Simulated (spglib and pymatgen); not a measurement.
K(Sn3Au2)2 in Fddd

Space group Fddd, origin choice 1 (No. 70); a = 8.8432 Å, b = 10.1237 Å, c = 24.3348 Å, α = 90.00°, β = 90.00°, γ = 90.00°

```json
[
 {"atom": "K", "site": "8a", "symmetry": "222", "x": "0.0000", "y": "0.0000", "z": "0.0000"},
 {"atom": "Sn", "site": "32h", "symmetry": "1", "x": "0.2481", "y": "0.0014", "z": "0.1162"},
 {"atom": "Sn", "site": "16f", "symmetry": ".2.", "x": "0.0000", "y": "0.3533", "z": "0.0000"},
 {"atom": "Au", "site": "16g", "symmetry": "..2", "x": "0.0000", "y": "0.0000", "z": "0.1925"},
 {"atom": "Au", "site": "16g", "symmetry": "..2", "x": "0.0000", "y": "0.0000", "z": "0.3130"}
]
```

Q: Decompose the zone-centre vibrations into irreducible representations and say which are IR or Raman active.

A: Point group mmm, 22 atoms in the primitive cell, 66 modes. Γ = 6Ag + 8B1g + 9B2g + 10B3g + 6Au + 8B1u + 9B2u + 10B3u. Acoustic: B1u + B2u + B3u. IR active: 7B1u + 8B2u + 9B3u. Raman active: 6Ag + 8B1g + 9B2g + 10B3g. Silent: 6Au. (Labels as in phonopy's character tables, standard setting.)

Coordinates from mp-570068 of the Materials Project (computed, not measured). By spglib and pymatgen, symprec 0.01 Å.
